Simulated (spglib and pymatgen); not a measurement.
KRb₂RhF₆: a form to analyse

The cell below is in an arbitrary setting: basis, origin, orientation and order of atoms are not standard.

```yaml
crystal:
  lattice:
    - [-7.12123, 0.02547, 8.55016]
    - [-1.61726, 1.99790, 5.88774]
    - [-6.47591, 6.13022, 6.65589]
  atoms:
    - { symbol: F, position: [0.23076, 0.93433, 0.16274] }
    - { symbol: F, position: [0.67440, 0.60341, 0.60638] }
    - { symbol: F, position: [0.23076, 0.04705, 0.60638] }
    - { symbol: F, position: [0.67440, 0.49069, 0.16274] }
    - { symbol: F, position: [0.67440, 0.04705, 0.16274] }
    - { symbol: F, position: [0.23076, 0.49069, 0.60638] }
    - { symbol: K, position: [0.95258, 0.76887, 0.88456] }
    - { symbol: Rb, position: [0.70258, 0.01887, 0.63456] }
    - { symbol: Rb, position: [0.20258, 0.51887, 0.13456] }
    - { symbol: Rh, position: [0.45258, 0.26887, 0.38456] }
```

Problem. What is the symmetry of this crystal? Give space group, standard cell and sites.

Solution. Cubic, point group m-3m, Pearson symbol cF40; the primitive cell holds 10 atoms. Sites, in one of the equivalent choices of origin:

Space group Fm-3m (No. 225); a = b = c = 9.085 Å, α = β = γ = 90.00°

| atom | site | symmetry | x | y | z |
|---|---|---|---|---|---|
| K | 4b | m-3m | 0.5000 | 0.5000 | 0.5000 |
| Rb | 8c | -43m | 0.2500 | 0.2500 | 0.2500 |
| Rh | 4a | m-3m | 0.0000 | 0.0000 | 0.0000 |
| F | 24e | 4m.m | 0.0000 | 0.0000 | 0.2218 |

Structure: Materials Project mp-14036, relaxed with DFT. By spglib and pymatgen, symprec 0.01 Å.
